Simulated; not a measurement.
Input and output of a self-consistent single point for Bi2Te3 (R3m, 5 atoms in the cell) (unnamed code).

Method of the run: PBE (plane waves, PAW; the unnamed code).

```xyz
5
Lattice="10.2929 -2.2010 0.0000 10.2929 2.2010 0.0000 9.8223 0.0000 3.7830" Properties=species:S:1:pos:R:3 pbc="T T T"
Bi    12.2128     0.0000     1.5194
Bi    18.2448     0.0000     2.2698
Te     0.0000     0.0000     0.0000
Te     6.3857     0.0000     0.7944
Te    24.0223     0.0000     2.9886
```

Reference input (self-consistent single point, DFT, PBE, plane waves, default PAW files): basis.ecutwfc = 30.9 Ry; kpoints.mp_grid.grid = 5 5 5; hamiltonian.xc = pbe; hamiltonian.pseudopotentials = {kind: paw} (the program's default PAW files); scf.occupations.method = fermi_dirac; scf.occupations.width = 0.0007 Ry. This run's input differs from it in these lines:

Input for the unnamed code:
```diff
@@ -15,3 +15,3 @@
 kpoints:
-  mp_grid: { grid: [5, 5, 5] }
+  mp_grid: { grid: [6, 6, 6] }
 hamiltonian:
```

Log, with long lists cut:

```
SCF iter   1: F=—  HF=-45734.124611 eV  |F-HF|=—  |Δ(HF+E_count)|=         —  Δρ=1.12e-3  dr2=3.39e-3  ethr=1.77e-3  ⟨swp⟩=9.0  Hψ=6546  notcnv=0
all-band conjugate gradients solve this SCF's bands
preconditioner: auto → Resta (q_TF=auto, 2.393 Å⁻¹)
SCF iter   2: F=—  HF=-45734.120911 eV  |F-HF|=—  |Δ(HF+E_count)|=   3.70e-3  Δρ=5.71e-4  dr2=6.16e-4  ethr=4.35e-6  ⟨swp⟩=3.0  Hψ=3465  notcnv=0  defer=60
   [... lines left out ...]
SCF iter   4: F=—  HF=-45734.121137 eV  |F-HF|=—  |Δ(HF+E_count)|=   6.64e-5  Δρ=8.35e-5  dr2=2.58e-5  ethr=1.34e-7  ⟨swp⟩=2.0  Hψ=1873  notcnv=0  defer=60
SCF iter   5: F=—  HF=-45734.121160 eV  |F-HF|=—  |Δ(HF+E_count)|=   2.35e-5  Δρ=4.36e-5  dr2=7.90e-6  ethr=3.31e-8  ⟨swp⟩=2.0  Hψ=1727  notcnv=0  defer=60
SCF iter   6: F=—  HF=-45734.121162 eV  |F-HF|=—  |Δ(HF+E_count)|=   1.35e-6  Δρ=1.13e-5  dr2=2.76e-7  ethr=1.01e-8  ⟨swp⟩=2.0  Hψ=1728  notcnv=0  defer=60
SCF iter   7: F=-45734.121162 eV  HF=-45734.121162 eV  |F-HF|=2.47e-8  |Δ(HF+E_count)|=   3.69e-7  Δρ=3.03e-6  dr2=5.57e-8  ethr=1.28e-10  ⟨swp⟩=11.1  Hψ=7299  notcnv=0
SCF 1 converged in 7 iterations: F = -45734.121162 eV  dr2 = 5.57e-8
Free energy (F): -45734.121162 eV
Internal energy: -45734.121162 eV  (E = F + TS)
E sigma→0 (E₀):  -45734.121162 eV
Fermi energy:    9.264805 eV
--- Forces (eV/Å), atoms counted from 1 ---
  atom   1  Bi    -0.36510607     0.00000000    -0.04542203
  atom   2  Bi     0.08884548     0.00000000     0.01105307
  atom   3  Te     0.06049787    -0.00000000     0.00752640
  atom   4  Te     0.01197474     0.00000000     0.00148975
  atom   5  Te     0.20379686    -0.00000000     0.02535391
--- Stress (GPa, compression-positive) ---
        1.454712      -0.000000      -0.021343
       -0.000000       1.626272       0.000000
       -0.021343       0.000000       1.623617
  P = ⅓ Tr σ = 1.5682 GPa (15.682 kbar)
  The stress holds the Pulay correction. Without it, at fixed plane waves, as pw.x and ABINIT print it: P = 1.5406 GPa
```

The run converged in 7 iterations. Against the reference run the free energy hardly moves (within 1 meV/atom), the pressure hardly changes (1.55 to 1.57 GPa), the largest force goes from 0.382 to 0.368 eV/Å and the gap on the mesh moves little (0.298 to 0.295 eV).

The starting cell has typed, rounded lattice constants, without a prior relaxation at this level. Its lattice was rescaled by up to half a per cent. One atom was moved a little off its site on purpose. Spin-orbit coupling is off. The unnamed code's pressure includes its estimate of the finite-basis (Pulay) stress.
